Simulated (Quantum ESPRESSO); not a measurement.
Quantum ESPRESSO 7.5, DFT, PBE, plane waves, PseudoDojo 0.5 standard norm-conserving PBE (local tails restored to the Coulomb form): rock-salt MgO, atoms displaced (Mg4O4), 8 atoms. Basis and mesh were picked for this test and aren't claimed converged.

| Item | Result |
|---|---|
| cell | 4.21, 4.21, 4.21 Å; 90, 90, 90° |
| distance to the nearest atom | 2.04 to 2.08 Å |
| task | scf |
| k mesh | 4×4×4 |
| ecutwfc | 84 Ry |
| ecutrho | 336 Ry |
| occupations | fixed |
| conv_thr | 8e-09 Ry |
| tprnfor | true |
| tstress | false |
| diagonalization | david (default) |
| mixing_mode | plain (default) |
| mixing_beta | 0.7 (default) |
| mixing_ndim | 8 (default) |
| k-points computed | 36 |
| bands | 32 |
| electrons | 64 |
| G-vectors of the density | 52515 |
| FFT grid | 48×48×48 |

It runs on a single node (Intel Xeon 6 (Granite Rapids), 96 cores on 1 socket, 2 hardware threads a core, 3 L3 cache groups, 3 NUMA nodes).

Each time is the median wall time of two to five repeats, run one at a time on the otherwise empty machine; start-up is included. Processes are pinned to neighbouring cores unless said otherwise. The build: conda-forge: Open MPI 5.0, OpenMP, OpenBLAS 0.3.34 (pthreads), FFTW, ScaLAPACK, ELPA; another build can shift the numbers. Scratch files lie in a memory file system.

Measured:

```csv
cores,layout,wall time
2,"2 ranks, -nk 2",29 s
4,"4 ranks, -nk 4",16 s
8,"8 ranks, -nk 8",9.9 s
16,"16 ranks, -nk 8",5.8 s
24,"24 ranks, -nk 12",4.2 s
48,"48 ranks, -nk 12",2.8 s
64,"64 ranks, -nk 8",2.6 s
```

Question: Fit T(p) = s + w/p to these times and predict the runs with 32 ranks, -nk 8 and with 96 ranks, -nk 12. How well does the fit hold?

Answer: A fit of relative deviations gives s = 1.7 s and w = 59 core-seconds; it misses the rows shown by at most 9 %.

```
cores            layout    fit  measured  measured against fit
-----  ----------------  -----  --------  --------------------
32      32 ranks, -nk 8  3.5 s     3.7 s                  +4 %
96     96 ranks, -nk 12  2.3 s     2.3 s                  -1 %
```

Efficiency, counted from 2 cores, is near one half at 32 cores. The shortest time, 2.3 s, comes at 96 cores. The share that grows most is that of start and exit outside the program's clock: from 2.0 % of the time on 2 cores to 36 % on 96. The largest part on 96 cores, start and exit outside the program's clock, takes 0.57 s on 2 and 0.81 s there.
